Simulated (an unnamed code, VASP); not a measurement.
## HfGe: VASP beside the unnamed code

Aim: how closely do two programs agree when they are given the same cell, functional and k mesh? The cell is generated by rule, not measured, and may not be a known phase. The cell is taken from a series of runs on this material, whose earlier steps may have relaxed, scaled, displaced or heated it; both programs get it as it stands.

Program: the unnamed code. Level of theory: plane waves, with VASP 6.6.1 beside it; PBEsol. Results are calculated unless marked as measured.

The structure was built from a prototype and need not be the compound's stable phase.

### 1. The starting structure

The structure is orthorhombic, space group Cmcm (No. 63). Conventional cell: a = 4.675 Å, b = 4.675 Å, c = 6.612 Å, α = 90.00°, β = 90.00°, γ = 90.00°. Nearest to Hf lie 6 Ge at 2.69 to 2.87 Å. Nearest to Ge lie 6 Hf at 2.69 to 2.87 Å. Farther neighbours are not listed.

### 2. The unnamed code: relaxation of cell and atoms, PBEsol

The unnamed code runs on its default PAW (the set named soft_2) files.

The relaxed volume is the usual yardstick between codes: in a stiff, nearly cubic crystal its relative difference is about their pressure difference at one cell divided by the bulk modulus.

Input file input.yaml:

```yaml
crystal:
  lattice:
    - [3.3060226255, 0.0, 0.0]
    - [0.0, 3.3060226255, 0.0]
    - [0.0, 0.0, 6.612045251]
  atoms:
    - { symbol: Hf, position: [0.0470545757, 0.0470545757, 0.5] }
    - { symbol: Hf, position: [-0.0470545757, -0.0470545757, 0.0] }
    - { symbol: Ge, position: [0.5, 0.5, 0.25] }
    - { symbol: Ge, position: [0.5, 0.5, 0.75] }
kpoints:
  mp_grid: { grid: [12, 12, 6] }
hamiltonian:
  xc: pbesol
scf:
  occupations: { method: methfessel_paxton, width: 0.2 }
output:
  forces: true
  stress: true
  eigenvalues: true
  write_density: true
  write_potential: true
  elf: true
  volumetric_format: npy
relax:
  adjacent_minimum: "off"
  f_tol: 0.002
  max_steps: 120
  cell: { stress_tol: 0.03 }
```

Command:

```sh
> dft run input.yaml --threads 4 --pin off --max-ram 7168MiB --backend cpu --events-out ev --progress --plain --runs-dir out
```

Numbers of over 12 decimals in the logs are rounded to 6 here.

Output:

```text
Engine: dft, x86_64-unknown-linux-gnu
Pseudopotentials: kind: paw
Pseudopotential: Hf, paw, valence charge 26, recommended cutoff 420 eV (normal), Hf.paw
Pseudopotential: Ge, paw, valence charge 14, recommended cutoff 420 eV (normal), Ge.paw
Functional definition: PBEsol
  exchange = pbesol_x
  correlation = pbesol_c
Crystal: 4 atoms, lattice volume = 72.268 Å³
Basis set: ecut = 420 eV, 1447 PW (Γ), exchange–correlation on 48×48×90 points (8 copies of the dense FFT grid, shifted against one another)
Bands: 48, of which v1, the nominal top of the filled ones, is band 40 counted from 1 (39 counted from 0)
Symmetry: 8 space group operations
Space group: Cmcm (ITA 63), of the structure as read, at distance tolerance 4.2e-5 Å
k-points: 172 of 864
Non-local potential: Hf, projectors of the file, l = 0: 3, l = 1: 2, l = 2: 2, l = 3: 3
Non-local potential: Ge, projectors of the file, l = 0: 2, l = 1: 2, l = 2: 3, l = 3: 1
PAW form: soft (Blöchl's): semilocal exchange-correlation on the pseudo side does not see the compensation charge
PAW frozen core: Hf, regenerated for the run's functional, and the local potential with it (the file was generated under x = pbe(κ = 0.804, μ = 0.219515), c = pbe(β = 0.066725))
PAW frozen core: Ge, regenerated for the run's functional, and the local potential with it (the file was generated under x = pbe(κ = 0.804, μ = 0.219515), c = pbe(β = 0.066725))
PAW one-centre angular grid: Hf, 590 points (default); XC on 64 Gauss nodes
PAW one-centre angular grid: Ge, 590 points (default); XC on 64 Gauss nodes
Initial density: superposition of atomic densities (neutral atoms: chi_scale 0, normalization atom), corrected by the library's trained network
Initial wavefunctions: pseudopotential atomic-orbital guess
Functional: x = pbesol(κ = 0.804, μ = 0.123457), c = pbesol(β = 0.046)
SCF iter   1: F=—  HF=-39704.438118 eV  |F-HF|=—  |Δ(HF+E_count)|=         —  Δρ=5.13e-3  dr2=1.63e-2  ethr=1.77e-3  ⟨swp⟩=4.6  Hψ=24576  notcnv=0
preconditioner: auto → Kerker (q_TF=auto, 2.775 Å⁻¹)  [metal: Δε(μ)=0.014 eV  Ē_g=19.367 eV  σ=0.200 eV  W_gap=0.06  n_scr=28 (ndim 8)  ℏωp=38.1 eV  f_vac=0.000  D(μ)=3.54/eV (n_scr^D=38)]
SCF iter   2: F=—  HF=-39704.436191 eV  |F-HF|=—  |Δ(HF+E_count)|=   1.93e-3  S|Δr|=    0.00e0  Δρ=3.18e-3  dr2=6.89e-3  ethr=2.04e-5  ⟨swp⟩=2.0  Hψ=10939  notcnv=0
SCF iter   3: F=—  HF=-39704.435030 eV  |F-HF|=—  |Δ(HF+E_count)|=   1.16e-3  S|Δr|=    0.00e0  Δρ=7.77e-4  dr2=3.67e-4  ethr=8.61e-6  ⟨swp⟩=2.0  Hψ=13430  notcnv=0
SCF iter   4: F=—  HF=-39704.434649 eV  |F-HF|=—  |Δ(HF+E_count)|=   3.81e-4  S|Δr|=    0.00e0  Δρ=2.44e-4  dr2=2.42e-5  ethr=4.58e-7  ⟨swp⟩=2.0  Hψ=14165  notcnv=0
SCF iter   5: F=—  HF=-39704.434647 eV  |F-HF|=—  |Δ(HF+E_count)|=   1.58e-6  S|Δr|=    0.00e0  Δρ=1.24e-4  dr2=7.92e-6  ethr=3.03e-8  ⟨swp⟩=2.0  Hψ=14825  notcnv=0
SCF iter   6: F=—  HF=-39704.434643 eV  |F-HF|=—  |Δ(HF+E_count)|=   4.51e-6  S|Δr|=    0.00e0  Δρ=3.18e-5  dr2=8.32e-7  ethr=9.90e-9  ⟨swp⟩=2.0  Hψ=14206  notcnv=0
SCF iter   7: F=-39704.434643 eV  HF=-39704.434643 eV  |F-HF|=2.20e-8  |Δ(HF+E_count)|=   1.80e-7  S|Δr|=    0.00e0  Δρ=9.70e-6  dr2=5.39e-8  ethr=1.25e-10  ⟨swp⟩=10.8  Hψ=60625  notcnv=0
SCF 1 converged in 7 iterations: F = -39704.434643 eV  dr2 = 5.39e-8
  greatest PAW one-centre occupation: 0.998 electrons in one spin orbital (limit 2), on the Ge atom at site 3 (counted from 0), in its partial waves of l = 2
relax step   1: F+E_penalty+E_count = -39704.43464258 eV  Δ(F+E_penalty+E_count) = +0.000e0 eV  max|allowed force component| = 5.251e-2 eV/Å  Δτ_max = 0.0000 Å  P = +1.587 GPa  Ω = 72.268 Å³  (7 SCF iters, dr2 threshold 1.00e-7 eV, accepted)
[...]
relax step  14: F+E_penalty+E_count = -39705.19514558 eV  Δ(F+E_penalty+E_count) = -6.304e-5 eV  max|allowed force component| = 4.608e-4 eV/Å  Δτ_max = 0.0006 Å  P = +0.015 GPa  Ω = 72.780 Å³  energy of the carried Pulay correction = -1.362e-5 eV  (6 SCF iters, dr2 threshold 5.10e-8 eV, accepted)
[...]
relax step  15: F+E_penalty+E_count = -39705.19515200 eV  Δ(F+E_penalty+E_count) = -6.417e-6 eV  max|allowed force component| = 1.243e-6 eV/Å  Δτ_max = 0.0001 Å  P = -0.001 GPa  Ω = 72.798 Å³  energy of the carried Pulay correction = -1.886e-5 eV  (6 SCF iters, dr2 threshold 3.82e-9 eV, accepted)
[...]
relax step  16: F+E_penalty+E_count = -39705.19516533 eV  Δ(F+E_penalty+E_count) = -1.333e-5 eV  max|allowed force component| = 3.241e-6 eV/Å  Δτ_max = 0.0000 Å  P = -0.001 GPa  Ω = 72.798 Å³  stress off target by 5.15e-3 GPa  SCF on the basis re-selected at this cell (its energy is not comparable with the rows above)  (6 SCF iters)
basis re-selected at this cell: Δ(F+E_penalty+E_count) = -1.333e-5 eV, ΔP = -0.001 GPa vs the last step (what re-selecting the basis moved, of the pressure what is left beyond the Pulay correction that the steps carried, after the strain that the cell walked since its last selection, with what the two solves' SCF thresholds leave and, on support functions, any second-order correction that the steps lacked; it is no m [...]
SCF converged after 6 iterations
Stability not checked: this state was not tested for a lower state beside it, because cold or Methfessel-Paxton smearing, or corrected tetrahedra, fill the levels in a way that the test cannot read (fill_not_monotonic; see scf.lower_state_search)
Free energy (F): -39705.195165 eV
Harris-Foulkes:  -39705.195165 eV  (|F-HF|=2.18e-11)
Internal energy: -39705.195316 eV  (E = F + TS)
E sigma→0 (E₀):  -39705.195203 eV
Entropy (-TS):   0.000150 eV (0.038 meV/atom)
Fermi energy:    18.001275 eV
Step filling:    the computed levels leave a gap of 0.0039 eV = 0.0 smearing widths at the electron count; against every level under it full and every level over it empty, smearing changes F+E_penalty+E_count by -0.570 meV and its σ→0 estimate by -0.608 meV
--- Per-component energies (eV) ---
  E_band       = -51.228120
  E_kinetic    = 1076.506805
  E_local      = -14155.878141  (includes V_loc(G=0)·N_el)
  E_nonlocal   = -1638.335870
  E_hartree    = 6557.505377
  E_xc         = -748.536673
  E_vxc        = -665.766608  (∫ρ·V_xc dr)
  E_paw        = -17570.451689  (= ΣΔE_a)
  E_vpaw       = 2217.234349  (= ΣTr[D̂ρ^β])
  E_aug_tail   = 0.000594  (compensation charges beyond the density's cutoff)
  E_ewald      = -13230.343773
  E_core_change = 4.338056  (= ΣΔE_core)
  E_smearing   = 0.000150  (= −TS)
  E_closure    = -0.000000  (closes the sum)
  Σ components = -39705.195165   (vs F -39705.195165, Δ=0.00e0)
--- Forces (eV/Å), atoms counted from 1 ---
  atom   1  Hf     0.00000324     0.00000324     0.00000000
  atom   2  Hf    -0.00000324    -0.00000324     0.00000000
  atom   3  Ge     0.00000000     0.00000000    -0.00000000
  atom   4  Ge     0.00000000     0.00000000     0.00000000
  max |Σ_I F_I| component: 1.26e-29 eV/Å
--- Stress (GPa, compression-positive) ---
        0.000872       0.001863       0.000000
        0.001863       0.000872       0.000000
        0.000000       0.000000      -0.005147
  P = ⅓ Tr σ = -0.0011 GPa (-0.011 kbar)
--- Band table (eV; the first three rows and the last of 172) ---
  k-point 0: bands = [... 36 lower, 17.1046, 17.3912, 17.7275, 17.7543, 20.1983, 20.2826, 20.8440, 21.2720, ... 4 higher]
  k-point 1: bands = [... 36 lower, 17.1104, 17.3642, 17.8439, 18.0166, 20.0876, 20.1525, 20.2577, 21.1776, ... 4 higher]
  k-point 2: bands = [... 36 lower, 17.1432, 17.2946, 18.1703, 18.5136, 19.3464, 19.6190, 20.4341, 20.9779, ... 4 higher]
  k-point 171: bands = [... 36 lower, 15.3793, 15.3793, 15.9671, 15.9671, 18.7489, 18.7489, 19.5791, 19.5791, ... 4 higher]
--- Relaxed structure (14 steps of the walk, 13 accepted, 2 SCFs on fresh bases) ---
  F+E_penalty+E_count = -39705.19516533 eV   max|allowed force component| = 3.241e-6 eV/Å   (the final SCF, on the basis selected at the relaxed cell)
  cell:  # Å, volume = 72.7976 Å³
    - [3.127269, 0.366670, 0.0]
    - [0.366670, 3.127269, 0.0]
    - [0.0, 0.0, 7.547417]
  atoms:
    - { symbol: Hf, position: [0.033263, 0.033263, 0.500000] }
    - { symbol: Hf, position: [-0.033263, -0.033263, 0] }
    - { symbol: Ge, position: [0.5, 0.5, 0.250000] }
    - { symbol: Ge, position: [0.5, 0.5, 0.750000] }
```

It took 94 s on 4 threads of Intel Xeon 6975P-C (Granite Rapids), shared host; peak memory 0.83 GiB.

The column dr2 measures how far the density is from self-consistency, as an energy; F and HF (Harris–Foulkes) agree once it is small.

### 3. VASP: relaxation of cell and atoms, PBEsol

The same cell, functional, mesh and smearing now go to VASP, with its own data sets.

Lines of VASP's logs that name or quote its potential files are left out.

Input file INCAR:

```
SYSTEM = HfGe
PREC = Accurate
ENCUT = 500
EDIFF = 1E-07
NELM = 120
ISMEAR = 1
SIGMA = 0.2
LREAL = .FALSE.
ALGO = Normal
GGA = PS
NBANDS = 30
LASPH = .TRUE.
LORBIT = 11
LWAVE = .FALSE.
LCHARG = .FALSE.
ISIF = 3
IBRION = 2
NSW = 80
EDIFFG = -0.005
GGA_COMPAT = .FALSE.
NELMIN = 4
KPAR = 2
```

Input file POSCAR:

```
HfGe
1.0
    3.3060230000      0.0000000000      0.0000000000
    0.0000000000      3.3060230000      0.0000000000
    0.0000000000      0.0000000000      6.6120450000
Hf Ge
2 2
Direct
    0.0470544216      0.0470544216      0.5000000756
    0.9529455784      0.9529455784      0.0000000000
    0.4999998488      0.4999998488      0.2499999622
    0.4999998488      0.4999998488      0.7500000378
```

Input file KPOINTS:

```
Automatic mesh
0
Gamma
12 12 6
0 0 0
```

The projector-augmented-wave data sets are Hf_pv and Ge_d (PBE family, release 64).

Command:

```sh
> mpirun -np 2 vasp_std
```

Output:

```text
[banner, memory and clock lines left out]
running    2 mpi-ranks, on    1 nodes
 distrk:  each k-point on    1 cores,    2 groups
 distr:  one band on    1 cores,    1 groups

 POSCAR found type information on POSCAR HfGe
 POSCAR found :  2 types and       4 ions
|                                                                             |
|               ----> ADVICE to this user running VASP <----                  |
|                                                                             |
|     You enforced a specific xc type in the INCAR file but a different       |
|     [... a line on the potential file left out ...]
|     I HOPE YOU KNOW WHAT YOU ARE DOING!                                     |
|                                                                             |

 LDA part: xc-table for (Slater+PW92), standard interpolation
 POSCAR, INCAR and KPOINTS ok, starting setup
 FFT: planning ... GRIDC
 FFT: planning ... GRID_SOFT
 FFT: planning ... GRID
 WAVECAR not read
 entering main loop
       N       E                     dE             d eps       ncg     rms          rms(c)
DAV:   1     0.395202889208E+03    0.39520E+03   -0.23412E+04 12316   0.354E+03
DAV:   2     0.268646297593E+02   -0.36834E+03   -0.35552E+03 10370   0.753E+02
DAV:   3    -0.309621592332E+02   -0.57827E+02   -0.55472E+02 12086   0.175E+02
DAV:   4    -0.337666486536E+02   -0.28045E+01   -0.27541E+01 12658   0.401E+01
DAV:   5    -0.338456341857E+02   -0.78986E-01   -0.78911E-01 12498   0.718E+00    0.590E+01
DAV:   6    -0.324370627249E+02    0.14086E+01   -0.32943E+00 14824   0.846E+00    0.363E+01
DAV:   7    -0.323262962318E+02    0.11077E+00   -0.12232E+00 13512   0.905E+00    0.420E+00
DAV:   8    -0.322908963460E+02    0.35400E-01   -0.15048E-01 11896   0.263E+00    0.800E-01
DAV:   9    -0.322900716572E+02    0.82469E-03   -0.17426E-02 13882   0.143E+00    0.464E-01
DAV:  10    -0.322899743155E+02    0.97342E-04   -0.77945E-04 12778   0.188E-01    0.174E-01
DAV:  11    -0.322899648195E+02    0.94961E-05   -0.84134E-05 13558   0.120E-01    0.156E-02
DAV:  12    -0.322899646431E+02    0.17637E-06   -0.28182E-06 11860   0.130E-02    0.659E-03
DAV:  13    -0.322899645097E+02    0.13343E-06   -0.27793E-07  8984   0.649E-03    0.107E-03
DAV:  14    -0.322899645406E+02   -0.30903E-07   -0.46386E-08  7188   0.247E-03
   1 F= -.32289965E+02 E0= -.32290616E+02  d E =-.322900E+02
[... from here on, the cycles between the ionic steps are left out ...]
   2 F= -.32307232E+02 E0= -.32307761E+02  d E =-.172671E-01
  28 F= -.33035248E+02 E0= -.33035920E+02  d E =-.135137E-03
  29 F= -.33035606E+02 E0= -.33036204E+02  d E =-.492928E-03
  30 F= -.33036142E+02 E0= -.33036591E+02  d E =-.102867E-02
  31 F= -.33036434E+02 E0= -.33036600E+02  d E =-.132120E-02
  32 F= -.33036531E+02 E0= -.33036678E+02  d E =-.970567E-04
  33 F= -.33036687E+02 E0= -.33036777E+02  d E =-.252882E-03
  34 F= -.33036694E+02 E0= -.33036766E+02  d E =-.259909E-03
  35 F= -.33036695E+02 E0= -.33036769E+02  d E =-.260262E-03
  36 F= -.33036705E+02 E0= -.33036780E+02  d E =-.105446E-04
  37 F= -.33036730E+02 E0= -.33036808E+02  d E =-.354800E-04
 curvature:  -0.56 expect dE=-0.118E-04 dE for cont linesearch -0.111E-04
 ZBRENT: increasing intervall
 opt :   1.9963  next Energy=   -33.036751 (dE=-0.564E-04)
 bond charge predicted
       N       E                     dE             d eps       ncg     rms          rms(c)
DAV:   1    -0.330369582109E+02   -0.22813E-03   -0.81710E-03 10562   0.645E-01    0.119E-01
DAV:   2    -0.330368288516E+02    0.12936E-03   -0.29460E-04 15076   0.235E-01    0.600E-02
DAV:   3    -0.330367614123E+02    0.67439E-04   -0.39612E-05 18514   0.899E-02    0.255E-02
DAV:   4    -0.330367509193E+02    0.10493E-04   -0.19947E-05 18498   0.550E-02    0.731E-03
DAV:   5    -0.330367511637E+02   -0.24443E-06   -0.25760E-06 11266   0.119E-02    0.370E-03
DAV:   6    -0.330367511722E+02   -0.84801E-08   -0.28296E-08  6590   0.210E-03
  38 F= -.33036751E+02 E0= -.33036835E+02  d E =-.565041E-04
 curvature:  -1.05 expect dE=-0.622E-05 dE for cont linesearch -0.456E-07
 trial: gam= 0.08172 g(F)=  0.245E-09 g(S)=  0.593E-05 ort = 0.153E-05 (trialstep = 0.559E+00)
 search vector abs. value=  0.654E-05
 reached required accuracy - stopping structural energy minimisation
```

[end of part 1 of 2]

[Lines on the potential files, build, host, timing and source positions are cut from VASP's logs without a mark.]

[Logs are printed without paths, hosts, clocks, repeated set-up lines and the standing remarks that a program may print on its own settings, such as how far it seeks lower states.]

[Hosts, paths, dates, database ids (printed as entryN), source tags and the programs' standing remarks are cut or masked in the printed files.]

[VASP runs that did not converge can be left out without a line of their own.]
